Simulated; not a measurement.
A relaxation of cell and atoms of Cs₂LiYCl₆ (Fm-3m, 10 atoms in the cell) with the program.

Computed with PBEsol, default PAW files made with PBE (plane waves).

```
Cs2LiYCl6
1.0
    0.00000     5.31383     5.31383
    5.31383     0.00000     5.31383
    5.31383     5.31383     0.00000
Cs Li Y Cl
2 1 1 6
Direct
  0.75000   0.75000   0.75000
  0.25000   0.25000   0.25000
  0.50000   0.50000   0.50000
  0.00000   0.00000   0.00000
  0.75032   0.24968   0.24968
  0.24968   0.75032   0.75032
  0.24968   0.75032   0.24968
  0.75032   0.24968   0.75032
  0.24968   0.24968   0.75032
  0.75032   0.75032   0.24968
```

Reference input (self-consistent single point, DFT, PBEsol, plane waves, default PAW files made with PBE): basis.ecutwfc = 420 eV; kpoints.mp_grid.grid = 3 3 3; hamiltonian.xc = pbesol; hamiltonian.pseudopotentials = {kind: paw} (the program's default PAW files); scf.occupations.method = gaussian; scf.occupations.width = 0.05 eV. This run's input differs from it in these lines:

```diff
@@ -25,2 +25,4 @@
   occupations: { method: gaussian, width: 0.05 }
+relax:
+  cell: { p_target: "-2.0 GPa" }
 output:
```

Output (repeated stretches shortened):

```
   [... SCF lines of the steps left out ...]
relax step   1: F+E_penalty+E_count = -21555.93736393 eV  Δ(F+E_penalty+E_count) = +0.000e0 eV  max|allowed force component| = 1.705e-1 eV/Å  Δτ_max = 0.0000 Å  P = -1.735 GPa  Ω = 300.091 Å³  (6 SCF iters, dr2 threshold 1.00e-7 eV, accepted)
relax step   2: F+E_penalty+E_count = -21555.89766312 eV  Δ(F+E_penalty+E_count) = +3.970e-2 eV  max|allowed force component| = 9.057e-2 eV/Å  Δτ_max = 0.0397 Å  P = -1.458 GPa  Ω = 305.021 Å³  energy of the carried Pulay correction = -3.907e-5 eV  [...]
   [... lines left out ...]
relax step   4: F+E_penalty+E_count = -21555.79379040 eV  Δ(F+E_penalty+E_count) = +5.493e-2 eV  max|allowed force component| = 1.593e-3 eV/Å  Δτ_max = 0.0064 Å  P = -1.986 GPa  Ω = 314.425 Å³  energy of the carried Pulay correction = -1.118e-4 eV  [...]
relax step   5: F+E_penalty+E_count = -21555.79394016 eV  Δ(F+E_penalty+E_count) = -1.498e-4 eV  max|allowed force component| = 1.589e-3 eV/Å  Δτ_max = 0.0000 Å  P = -1.984 GPa  Ω = 314.425 Å³  stress off target by 1.56e-2 GPa  SCF on the basis [...]
basis re-selected at this cell: Δ(F+E_penalty+E_count) = -1.498e-4 eV, ΔP = +0.001 GPa vs the last step
the relaxation is at rest under the 48 symmetry operations that the run kept from its start: a minimum is not shown …
Stability not checked: this state was not tested for a lower state beside it, because too few of the mixer's solves of this state at the end of the SCF gave a …
Free energy (F): -21555.793940 eV
Internal energy: -21555.793940 eV  (E = F + TS)
   [... lines left out ...]
Fermi energy:    4.123193 eV
  cell:  # Å, volume = 314.4248 Å³
   [... lines left out ...]
    - { symbol: Cl, position: [0.24514231739800513, 0.7548576826019948, 0.24514231739800513] }
    - { symbol: Cl, position: [0.7548576826019947, 0.24514231739800518, 0.7548576826019946] }
    - { symbol: Cl, position: [0.24514231739800516, 0.24514231739800516, 0.7548576826019947] }
    - { symbol: Cl, position: [0.7548576826019947, 0.7548576826019947, 0.24514231739800518] }
```

The run converged. 

Summary of the result:
Free energy E − TS (on the zero of these files): -21555.7939 eV
Top of the valence band (on the code's own zero): 1.65 eV
Gap on the k-point mesh: 4.94 eV
Pressure: -1.98 GPa
Largest force (vector length): 0.002 eV/Å
Final cell: a = 7.633 Å, b = 7.633 Å, c = 7.633 Å, α = 60.00°, β = 60.00°, γ = 60.00°
Final volume per atom: 31.44 Å³
Relaxation steps: 5

The starting cell comes from a database of computed structures (which also holds hypothetical and non-ambient phases and stackings), without a prior relaxation at this level. The relaxation keeps the symmetry of its start, so its end need not be a minimum. The program's pressure includes its estimate of the finite-basis (Pulay) stress.

Keys are those of the program.
